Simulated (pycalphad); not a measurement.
CALPHAD calculation (pycalphad, COST 507 light-alloy database (1999)), 1 atm. These are 1990s assessments: newer ones move some temperatures and phases. Amounts are mole fractions of atoms. Kinetics are ignored, which matters at the lower temperatures.

**Question.** Give the equilibrium state of Fe-2.27Ti (at.%) at 900 K.

**Answer.** bcc, fraction 0.964, with 1.2 Ti at.%; LAVES_C14, fraction 0.036, with 30.8 Ti at.%.

**Question.** Give the equilibrium state of Fe-2.27Ti (at.%) at 1750 K.

**Answer.** bcc, fraction 0.764, with 1.7 Ti at.%; liquid, fraction 0.236, with 4.1 Ti at.%.

Database names, with the compositions (at.%) that they take in these runs: LAVES_C14: Fe 67-70 Ti 30-33.
